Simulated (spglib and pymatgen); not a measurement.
```
CELL_PARAMETERS angstrom
      8.76127     0.00000     0.00000
      0.00000     8.76127     0.00000
      0.00000     0.00000     5.67586
ATOMIC_POSITIONS crystal
  K  0.66290 0.83710 0.51020
  K  0.83710 0.33710 0.48980
  K  0.33710 0.16290 0.51020
  K  0.16290 0.66290 0.48980
  Mn 0.50000 0.50000 0.00000
  Mn 0.00000 0.00000 0.00000
  V  0.14000 0.36000 0.94320
  V  0.36000 0.86000 0.05680
  V  0.86000 0.64000 0.94320
  V  0.64000 0.14000 0.05680
  O  0.00000 0.50000 0.83860
  O  0.50000 0.00000 0.16140
  O  0.35550 0.85550 0.76040
  O  0.85550 0.64450 0.23960
  O  0.64450 0.14450 0.76040
  O  0.14450 0.35550 0.23960
  O  0.41210 0.68460 0.17680
  O  0.68460 0.58790 0.82320
  O  0.58790 0.31540 0.17680
  O  0.31540 0.41210 0.82320
  O  0.81540 0.08790 0.17680
  O  0.08790 0.18460 0.82320
  O  0.18460 0.91210 0.17680
  O  0.91210 0.81540 0.82320
```

**Question.** Give the reciprocal lattice vectors (with 2π) and the volume of the Brillouin zone.

**Answer.** rows in 1/Å:
```
0.7172  0.0000  0.0000
0.0000  0.7172  0.0000
0.0000  0.0000  1.1070
```

Zone volume 0.5693 Å⁻³.

**Question.** How many irreducible k-points remain of a Γ-centred 6×6×8 mesh, with time reversal?

**Answer.** 50 of 288.

The structure is the DFT-relaxed one (GGA, GGA+U or r2SCAN) of Materials Project entry mp-18251. (spglib and pymatgen; tolerance 0.01 Å.)
